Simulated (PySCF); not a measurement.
(2R)-2-fluorobutan-1-ol (C4H9FO), SMILES F[C@H](CC)CO.

The structure is a stationary point at PBE-D3(BJ)/def2-SVP. One conformer was computed; it need not be the lowest.

These are PySCF 2.14.0 with PBE-D3(BJ)/def2-SVP values and carry that method's errors.

No scaling factor is applied to the harmonic values.

Computed harmonic wavenumbers and intensities:
```tsv
mode	ν (cm⁻¹)	IR (km/mol)	moving atoms (share of kinetic energy)
1	99	0.7	H 42 %, C 40 %, O 11 %
2	125	4.1	H 30 %, C 30 %, O 28 %, F 11 %
3	202	2.1	H 58 %, C 21 %, F 14 %
4	238	6.7	H 65 %, C 29 %
5	246	3.3	C 34 %, H 25 %, F 23 %, O 18 %
6	321	124.2	H 82 %, C 8 %
7	415	0.8	C 30 %, F 26 %, H 24 %, O 19 %
8	464	10.0	C 47 %, H 35 %, F 13 %
9	514	11.8	C 36 %, H 24 %, F 22 %, O 17 %
10	753	0.9	H 70 %, C 22 %
11	819	3.5	H 54 %, C 45 %
12	935	1.2	H 77 %, C 20 %
13	960	41.1	H 55 %, C 30 %, F 15 %
14	1025	56.0	C 57 %, H 35 %
15	1052	19.9	C 47 %, H 42 %, O 10 %
16	1093	76.8	C 54 %, H 27 %, F 11 %
17	1098	3.6	C 44 %, H 34 %, O 20 %
18	1119	10.1	H 51 %, C 48 %
19	1178	1.8	H 60 %, C 39 %
20	1238	2.8	H 82 %, C 17 %
21	1274	4.4	H 78 %, C 22 %
22	1293	8.1	H 82 %, C 17 %
23	1339	23.6	H 76 %, C 19 %
24	1346	12.4	H 78 %, C 19 %
25	1363	6.6	H 69 %, C 29 %
26	1365	5.5	H 54 %, C 45 %
27	1402	1.6	H 92 %, C 8 %
28	1418	7.1	H 96 %
29	1431	5.3	H 94 %
30	1434	4.9	H 91 %, C 8 %
31	2903	47.7	H 92 %
32	2926	57.8	H 94 %
33	2971	5.0	H 95 %
34	2973	35.8	H 96 %
35	3021	21.5	H 91 %, C 9 %
36	3027	11.1	H 91 %, C 9 %
37	3058	27.6	H 91 %, C 9 %
38	3073	14.4	H 91 %, C 9 %
39	3698	19.1	H 94 %
```
